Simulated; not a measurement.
## Quick settings and what they miss: LaGe2 (P1, 6 atoms in the cell)

Self-consistent single point.

```yaml
crystal:
  lattice:
    - [-2.16049, 2.16049, 7.84054]
    - [2.16049, -2.16049, 7.84054]
    - [2.16049, 2.16049, -7.84054]
  atoms:
    - { symbol: La, position: [0.24944, 0.74440, 0.49673] }
    - { symbol: La, position: [0.49138, 0.50056, 0.98922] }
    - { symbol: Ge, position: [0.66775, 0.17592, 0.51590] }
    - { symbol: Ge, position: [0.91920, 0.91628, 0.99827] }
    - { symbol: Ge, position: [0.07865, 0.08048, 0.99412] }
    - { symbol: Ge, position: [0.84358, 0.33237, 0.50576] }
```

Method: PBEsol, PAW files made with PBE (plane waves).

Base settings: basis.ecutwfc = 30.9 Ry; kpoints.mp_grid.grid = 4 4 5; hamiltonian.xc = pbesol; hamiltonian.pseudopotentials = {kind: paw} (the program's default PAW files); scf.occupations.method = cold; scf.occupations.width = 0.0073 Ry.

Tight run (finer mesh or higher cutoff; not a proven limit): basis.ecutwfc: 30.9 Ry → 43.4 Ry; kpoints.mp_grid.grid: 4 4 5 → 6 6 7; scf.convergence.dr2_threshold: default (1e-07 eV) → 1e-09 eV. It gave Fermi level (on the code's own zero) 11.08 eV; pressure -2.93 GPa; largest force (vector length) 0.558 eV/Å.

Quick runs, as changes from the base:
- A: the base itself
- B: basis.ecutwfc: 30.9 Ry → 18.4 Ry; kpoints.mp_grid.grid: 4 4 5 → 1 1 1
- C: basis.ecutwfc: 30.9 Ry → 18.4 Ry; kpoints.mp_grid.grid: 4 4 5 → 3 3 3; scf.occupations.width: 0.0073 Ry → 0.02 Ry
- D: basis.ecutwfc: 30.9 Ry → 21.7 Ry; kpoints.mp_grid.grid: 4 4 5 → 4 4 4; hamiltonian.xc: pbesol → lda [LDA (PW92)]
- E: basis.ecutwfc: 30.9 Ry → 15.4 Ry; kpoints.mp_grid.grid: 4 4 5 → 4 4 4; scf.occupations.width: 0.0073 Ry → 0.02 Ry; kpoints.mp_grid.shift: default → 0.5 0.5 0.5
- F: basis.ecutwfc: 30.9 Ry → 24.6 Ry; kpoints.mp_grid.grid: 4 4 5 → 6 6 6; hamiltonian.xc: pbesol → lda; scf.convergence.dr2_threshold: default (1e-07 eV) → 0.0001 eV [LDA (PW92)]

Energies are extrapolated to zero smearing width, which holds to low order in the width alone.

Dashes: energy of D, F, another energy zero.

† marks runs with another functional, U, potentials or spin treatment: their distance from the tight run is not a convergence error alone.

The count of work is k-points × plane waves × bands × iterations; it is no time. 

Pressures in the table are the program's without its Pulay estimate, at a fixed set of plane waves; the tight run's value above holds the estimate.

The starting cell comes from a database of computed structures (which also holds hypothetical and non-ambient phases and stackings), without a prior relaxation at this level. Its atoms were displaced at random from the sites of space group no. 141.

```csv
run,energy less tight (meV/atom),pressure less tight (GPa),largest miss in a force vector (eV/Å),count of work / tight
A,1.1,0.02,0.059,0.15
B,1508.3,-11.06,3.301,0.0027
C,393.5,-18.68,0.439,0.021
D†,–,-5.24,0.235,0.067
E,2071.2,-67.77,0.309,0.036
F†,–,-2.58,0.085,0.17
```

Among the runs at the tight run's level, the energy misses run from 1.1 to 2071.2 meV/atom.

Keys are those of the program.
